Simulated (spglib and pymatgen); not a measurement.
This cell was written in a non-standard basis with a shifted origin.

```
CELL_PARAMETERS angstrom
      1.14400    11.24004    -2.72513
     -0.99211    10.81461     0.72026
      2.17188   -10.31472     4.89520
ATOMIC_POSITIONS crystal
  Cu 0.41111 0.28156 0.63747
  Ge 0.85060 0.40258 0.07696
  Ge 0.73436 0.63506 0.96072
  Ge 0.08923 0.92532 0.31559
  Ge 0.73505 0.13368 0.46141
  Ge 0.85063 0.90252 0.57699
  Ge 0.51980 0.06418 0.74616
  Tb 0.46506 0.67366 0.19142
  Tb 0.13176 0.34026 0.85812
```

Problem. Determine the space group and list the independent atoms.

Solution. Orthorhombic, point group mm2, Pearson symbol oS18; the primitive cell holds 9 atoms. Sites, in one of the equivalent choices of origin:

Space group Amm2 (No. 38); a = 4.076 Å, b = 4.069 Å, c = 21.384 Å, α = β = γ = 90.00°

```tsv
atom	site	symmetry	x	y	z
Tb	2a	mm2	0.0000	0.0000	0.9964
Tb	2a	mm2	0.0000	0.0000	0.3297
Cu	2b	mm2	0.5000	0.5000	0.2757
Ge	2a	mm2	0.0000	0.0000	0.7152
Ge	2a	mm2	0.0000	0.0000	0.5996
Ge	2b	mm2	0.5000	0.5000	0.9538
Ge	2b	mm2	0.5000	0.5000	0.3844
Ge	2b	mm2	0.5000	0.5000	0.5990
Ge	2b	mm2	0.5000	0.5000	0.7152
```

Coordinates from mp-1079671 of the Materials Project (computed, not measured). Analysis: spglib and pymatgen, 0.01 Å.
